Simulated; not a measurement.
# Moving the knobs of a GW run on P (layers cut from the bulk crystal)

A base run on P (layers cut from the bulk crystal), then changed inputs.

Method: G0W0 on PBE, plane waves, PAW.

## (1) The starting structure

The cell holds 4 atoms: 4 P. Cell: a = 4.440 Å, b = 3.297 Å, c = 27.400 Å, α = 90.0°, β = 90.0°, γ = 90.0°. It derives from P. Vacuum lies along c.

The structure was relaxed with PBE-D3(BJ). The runs that relaxed it are not among those shown. The default PAW set here is soft_1. Its files were made with PBE. The Coulomb interaction is cut off across the vacuum.

## (2) The base run: 6×8×1 mesh, 302 empty bands, screening to 48 eV

Now the one-shot GW correction: screening in the RPA, then the self-energy of the levels asked for.

input.yaml reads:

```yaml
crystal:
  lattice:
    - [4.4396593299, 0.0, 0.0]
    - [0.0, 3.2973472277, 0.0]
    - [0.0, 0.0, 27.4]
  atoms:
    - { symbol: P, position: [0.4175149717, 0.3983795, 0.4612761587] }
    - { symbol: P, position: [0.0824850283, 0.8983795, 0.4612761587] }
    - { symbol: P, position: [0.9175149717, 0.8983795, 0.5387238413] }
    - { symbol: P, position: [0.5824850283, 0.3983795, 0.5387238413] }
  periodic: [true, true, false]
kpoints:
  mp_grid: { grid: [6, 8, 1] }
hamiltonian:
  xc: pbe
  pseudopotentials: { kind: paw, paw: { folder: "./paw" } }
scf:
  occupations: { method: fixed }
gw:
  n_empty_bands: 302
  ecut_chi: 48.0
  qp_bands: [v2, c2]
  qp_kpoints: band_edges
  screening: { model: contour_deformation }
```

The run is started by

```bash
> dft run input.yaml --threads 3 --pin off --max-ram 92160MiB --backend cuda --events-out ev --progress --plain --runs-dir out --devices 1 --max-vram 13GiB
```

Numbers of over 12 decimals in the logs are rounded to 6 here.

What it wrote:

```text
GPUs: using 1 of 1 available (devices: 1).
Engine: dft, x86_64-unknown-linux-gnu
Pseudopotentials: kind: paw
Pseudopotential: P, paw, valence charge 5, recommended cutoff 420 eV (normal), <dir>
Functional definition: PBE
  parameter kappa = 0.804
  parameter beta = 0.066725
  exchange = pbe_x(kappa = kappa, mu = beta*pi^2/3)
  correlation = pbe_c(beta = beta)
device memory: the entry about to start is reckoned to put 1.5 GiB on a device that reports 69.2 GiB free (of which the cap on the GPU budget leaves the run 13.0 GiB)
GPU FFT provider: cuFFT
GPU libraries: cuBLAS 13.8.2, cuFFT 12.4.0, cuSOLVER 12.3.4
Crystal: 4 atoms, lattice volume = 401.111 Å³
Basis set: ecut = 420 eV, 7891 PW (Γ)
Bands: 14, of which v1, the nominal top of the filled ones, is band 10 counted from 1 (9 counted from 0)
Symmetry: 8 space group operations
Space group: Pmna (ITA 53), of the structure as read, at distance tolerance 7.4e-5 Å
k-points: 20 of 48
Non-local potential: P, projectors of the file, l = 0: 2, l = 1: 2, l = 2: 1
PAW form: soft (Blöchl's): semilocal exchange-correlation on the pseudo side does not see the compensation charge
PAW one-centre angular grid: P, 110 points (default); XC on 64 Gauss nodes
Initial density: superposition of atomic densities (neutral atoms: chi_scale 0, normalization atom)
Initial wavefunctions: pseudopotential atomic-orbital guess
GPU buffer pool allocated for 138240 grid points (all kernels)
GPU transforms: local potential and band sums: pruned to the plane-wave sphere, on 30×24×192
Functional: x = pbe(κ = 0.804, μ = 0.219515), c = pbe(β = 0.066725)
SCF iter   1: F=—  HF=-3022.838823 eV  |F-HF|=—  |Δ(HF+E_count)|=         —  Δρ=1.74e-2  dr2=8.94e-1  ethr=3.10e-3  ⟨swp⟩=8.0  Hψ=2243  notcnv=0  defer=39
preconditioner: auto → Resta (q_TF=auto, 1.655 Å⁻¹)  ε∞=1.9  [insulator: Δε(μ)=0.891 eV  Ē_g=8.934 eV  n_scr=28 (ndim 8)  ℏωp=8.3 eV  f_vac=0.742  ε∞_Penn≈1.9  vacuum switching on, ρ_ref=5.8e-3 e/Å³]
SCF iter   2: F=—  HF=-3022.663699 eV  |F-HF|=—  |Δ(HF+E_count)|=   1.75e-1  Δρ=9.00e-3  dr2=2.31e-1  ethr=3.10e-3  ⟨swp⟩=1.4  Hψ=451  notcnv=0  defer=38
SCF iter   3: F=—  HF=-3022.629564 eV  |F-HF|=—  |Δ(HF+E_count)|=   3.41e-2  Δρ=1.03e-3  dr2=5.43e-3  ethr=1.16e-3  ⟨swp⟩=3.2  Hψ=607  notcnv=0  defer=39
SCF iter   4: F=—  HF=-3022.628008 eV  |F-HF|=—  |Δ(HF+E_count)|=   1.56e-3  Δρ=4.98e-4  dr2=1.72e-3  ethr=2.72e-5  ⟨swp⟩=3.8  Hψ=761  notcnv=0  defer=40
SCF iter   5: F=—  HF=-3022.627361 eV  |F-HF|=—  |Δ(HF+E_count)|=   6.47e-4  Δρ=1.82e-4  dr2=2.36e-4  ethr=8.58e-6  ⟨swp⟩=3.1  Hψ=537  notcnv=0  defer=40
SCF iter   6: F=—  HF=-3022.627271 eV  |F-HF|=—  |Δ(HF+E_count)|=   9.02e-5  Δρ=1.77e-5  dr2=2.76e-6  ethr=1.18e-6  ⟨swp⟩=3.5  Hψ=662  notcnv=0  defer=40
[...]
E_smearing   = -0.000000  (= −TS)
  E_closure    = 0.000000  (closes the sum)
  Σ components = -3022.627271   (vs F -3022.627271, Δ=0.00e0)
--- Band table (eV; the first three rows and the last of 20) ---
  k-point 0: bands = [... 6 lower, -8.3995, -6.7887, -6.7004, -4.9185, -4.1812, -3.3744, -2.2251, -1.4837]
  k-point 1: bands = [... 6 lower, -9.2619, -7.5166, -6.7007, -4.9762, -4.0019, -2.4108, -1.9647, -1.0124]
  k-point 2: bands = [... 6 lower, -8.9713, -7.8883, -6.6104, -5.3911, -3.6761, -3.4786, -1.6639, -1.3134]
  k-point 19: bands = [... 6 lower, -9.7806, -9.7806, -6.2208, -6.2208, -2.5187, -2.5187, -0.6777, -0.6777]
--- G₀W₀: contour deformation, 7 samples at zero and on the imaginary axis and 1 off it, 48 q-points, 302 empty bands' worth ---
  eigenvalues of the whole cell's RPA ε∞ on this k-mesh (on a slab, of 1 + 4πα/V) = 1.1595, 3.2665, 6.2220; static W/v taken at q = 0 is 0.444309
  gw.qp_kpoints: band_edges: 10 of 20 stored k-points solved, in 1 pass; an edge of the gap read off the rows below is read off those points alone
    valence top: of the k-points left out ik 11 came nearest to being solved in a further pass, in band 10 (counted from 1, as in the quasiparticle table): it holds the edge there only if its correction is more favourable than any solved in that band by at least 0.654 eV; those differ by 0.121 eV
    conduction bottom: of the k-points left out ik 4 came nearest to being solved in a further pass, in band 11 (counted from 1, as in the quasiparticle table): it holds the edge there only if its correction is more favourable than any solved in that band by at least 0.530 eV; those differ by 0.195 eV
  `?` marks the rows in doubt; gw_qp.tsv's column doubts and the gw_qp event give each row's grounds
    ik  band        ε_KS         Σx   Σc(E_QP)       V_xc       Z   E_QP_lin       E_QP  E_QP is
     0     9     -6.7004   -16.9133     1.7852   -15.0172  0.6906    -6.8124    -6.8114  root
     0    10     -4.9185   -15.1075     1.1852   -13.7547  0.6921    -5.0886    -5.0861  root
     0    11     -4.1812    -7.7239    -3.0695   -11.2880  0.7050    -3.6492    -3.6866  root
     0    12     -3.3744    -7.9057    -3.8517   -12.3604  0.7036    -2.6974    -2.7714  root
     1     9     -6.7007   -14.8485     2.0733   -12.4396  0.6647    -7.0522    -7.0363  root
     1    10     -4.9762   -15.4868     1.2930   -14.0320  0.6903    -5.1402    -5.1379  root
     1    11     -4.0019    -7.6783    -3.1644   -11.3498  0.7039    -3.4555    -3.4948  root
     1    12     -2.4108    -8.6782    -4.1172   -13.4397  0.6809    -1.6660    -1.7665  root ?
     2     9     -6.6104   -15.2853     2.0525   -12.9266  0.6701    -6.9285    -6.9167  root
[...]
10    11     -3.0227    -9.3733    -3.9516   -13.9996  0.7008    -2.2216    -2.3480  root ?
[...]
16    11     -2.2045    -8.7565    -4.1938   -13.6153  0.6830    -1.4247    -1.5395  root ?
    16    12     -2.2045    -8.7565    -4.1938   -13.6153  0.6830    -1.4247    -1.5395  root ?
    19     9     -6.2208   -15.4932     1.9658   -13.2444  0.6729    -6.5130    -6.5039  root
    19    10     -6.2208   -15.4932     1.9658   -13.2444  0.6729    -6.5130    -6.5039  root
    19    11     -2.5187    -7.4330    -3.8449   -11.8557  0.6923    -1.8767    -1.9409  root
    19    12     -2.5187    -7.4330    -3.8449   -11.8557  0.6923    -1.8767    -1.9409  root
[key lines of the parts left out:]
SCF converged after 8 iterations
Free energy (F): -3022.627271 eV
Fermi energy:    -4.918499 eV
```

Elapsed: 36 s, on 1 × NVIDIA H100 80GB HBM3 (shared by 6 runs) with 3 threads of AMD EPYC 7R13 (Zen 3), shared host; peak memory 2.2 GiB.

In the SCF lines HF is the Harris–Foulkes energy and dr2 the Hartree energy of the density residual, in eV; the loop may stop once dr2 is under the threshold and the program's other checks hold. Hψ counts applications of the Hamiltonian.

Numbers from this step:

| Quantity | Value |
| --- | --- |
| bands summed | 312 |
| plane waves in the screening matrix | 309 |
| q-points in the mesh | 48 |
| G0W0 gap on the mesh | 1.400 eV |
| k of the valence top | 0, 0, 0 |
| k of the conduction bottom | 0, 0, 0 |
| starting gap on the mesh | 0.7373 eV |
| Z at the valence top | 0.6921 |
| Z at the conduction bottom | 0.7050 |
| least direct G0W0 gap on the computed points | 1.400 eV |

The gap on the mesh goes from 0.74 eV to 1.40 eV, a correction of +0.66 eV. Between the two edge states, bare exchange in place of the xc potential would open the gap by 4.92 eV, and correlation takes back 4.25 eV.

## (3) Variant: frequency model

Edit input.yaml of step 2 so:

```diff
@@ -23,2 +23,2 @@
   qp_kpoints: band_edges
-  screening: { model: contour_deformation }
+  screening: { model: godby_needs }
```

What it wrote:

```text
GPUs: using 1 of 1 available (devices: 1).
[...]
GPU FFT provider: cuFFT
GPU libraries: cuBLAS 13.8.2, cuFFT 12.4.0, cuSOLVER 12.3.4
Crystal: 4 atoms, lattice volume = 401.111 Å³
Basis set: ecut = 420 eV, 7891 PW (Γ)
Bands: 14, of which v1, the nominal top of the filled ones, is band 10 counted from 1 (9 counted from 0)
[... 1 set-up line left out ...]
[...]
k-points: 20 of 48
[...]
GPU buffer pool allocated for 138240 grid points (all kernels)
[...]
SCF iter   1: F=—  HF=-3022.838823 eV  |F-HF|=—  |Δ(HF+E_count)|=         —  Δρ=1.74e-2  dr2=8.94e-1  ethr=3.10e-3  ⟨swp⟩=8.0  Hψ=2243  notcnv=0  defer=39
[...]
SCF iter   8: F=-3022.627271 eV  HF=-3022.627271 eV  |F-HF|=1.41e-8  |Δ(HF+E_count)|=   6.23e-8  Δρ=1.86e-6  dr2=2.30e-8  ethr=5.00e-10  ⟨swp⟩=12.7  Hψ=1943  notcnv=0
SCF 1 converged in 8 iterations: F = -3022.627271 eV  dr2 = 2.30e-8
[...]
NSCF: frozen V_eff on 20 k-points, pencils in batches of 32, up to order 56
[...]
NSCF: frozen V_eff on 20 k-points
G₀W₀ screening: q 1/20
[... further progress lines ...]
SCF converged after 8 iterations
Free energy (F): -3022.627271 eV
[...]
Internal energy: -3022.627271 eV  (E = F + TS)
E sigma→0 (E₀):  -3022.627271 eV
Fermi energy:    -4.918499 eV
[...]
--- Band table (eV; the first three rows and the last of 20) ---
  k-point 0: bands = [... 6 lower, -8.3995, -6.7887, -6.7004, -4.9185, -4.1812, -3.3744, -2.2251, -1.4837]
  k-point 1: bands = [... 6 lower, -9.2619, -7.5166, -6.7007, -4.9762, -4.0019, -2.4108, -1.9647, -1.0124]
  k-point 2: bands = [... 6 lower, -8.9713, -7.8883, -6.6104, -5.3911, -3.6761, -3.4786, -1.6639, -1.3134]
  k-point 19: bands = [... 6 lower, -9.7806, -9.7806, -6.2208, -6.2208, -2.5187, -2.5187, -0.6777, -0.6777]
--- G₀W₀: ω_p = 20.6803 eV, 48 q-points, 302 empty bands' worth ---
[...]
GN-PPA: 1037488/4417683 pairs with Re ω̃² < 0 across q-mesh
[...]
0     9     -6.7004   -16.9133     1.7900   -15.0172  0.7533    -6.8067    -6.8065  root
     0    10     -4.9185   -15.1075     1.1726   -13.7547  0.7518    -5.0989    -5.0986  root
     0    11     -4.1812    -7.7239    -3.0070   -11.2880  0.7652    -3.6208    -3.6241  root
     0    12     -3.3744    -7.9057    -3.7437   -12.3604  0.7660    -2.6570    -2.6634  root
     1     9     -6.7007   -14.8485     1.9880   -12.4396  0.7422    -7.1241    -7.1216  root
     1    10     -4.9762   -15.4868     1.2825   -14.0320  0.7502    -5.1488    -5.1485  root
     1    11     -4.0019    -7.6783    -3.0982   -11.3498  0.7650    -3.4247    -3.4287  root
     1    12     -2.4108    -8.6782    -3.9491   -13.4397  0.7512    -1.5895    -1.5983  root
[...]
19     9     -6.2208   -15.4932     1.9196   -13.2444  0.7410    -6.5518    -6.5501  root
    19    10     -6.2208   -15.4932     1.9196   -13.2444  0.7410    -6.5518    -6.5501  root
    19    11     -2.5187    -7.4330    -3.7333   -11.8557  0.7615    -1.8227    -1.8294  root
    19    12     -2.5187    -7.4330    -3.7333   -11.8557  0.7615    -1.8227    -1.8294  root
```

Run time: 58 s. Hardware: 1 × NVIDIA H100 80GB HBM3 (shared by 6 runs) with 3 threads; peak memory 2.3 GiB.

The G0W0 gap on the mesh is 1.474 eV.

Against the base:

```csv
setting,base,variant
frequency model,contour deformation,plasmon pole
```

```csv
quantity,variant,base
starting gap on the mesh,0.737,0.737
G0W0 gap on the mesh,1.474,1.400
least direct G0W0 gap on the computed points,1.474,1.400
Z at the valence top,0.752,0.692
Z at the conduction bottom,0.765,0.705
```

## (4) Outcome

```yaml
base: 1.40 eV, 36 s
frequency_model: 1.47 eV, 58 s
```

**Reading.** Frequency model: the gap moves by +0.07 eV. All runs here use a coarse mesh and modest cutoffs; they test settings and are not final values. The mesh in the plane is coarse for a sheet; gap and any exciton binding can still move on denser ones.

[Paths, hosts, dates, memory and timing lines, banners, echoed tables and standing remarks are left out of the program output.]

[Logs are printed without paths, hosts, clocks, repeated set-up lines and the standing remarks that a program may print on its own settings, such as how far it seeks lower states.]

[Runs of the session that timed out or met a known fault of the program may be left out.]

[Cells called generated may have been cut or substituted from an entry of the Crystallography Open Database or the Materials Project.]

[Hosts, paths, dates, database ids (printed as entryN), source tags and the programs' standing remarks are cut or masked in the printed files.]
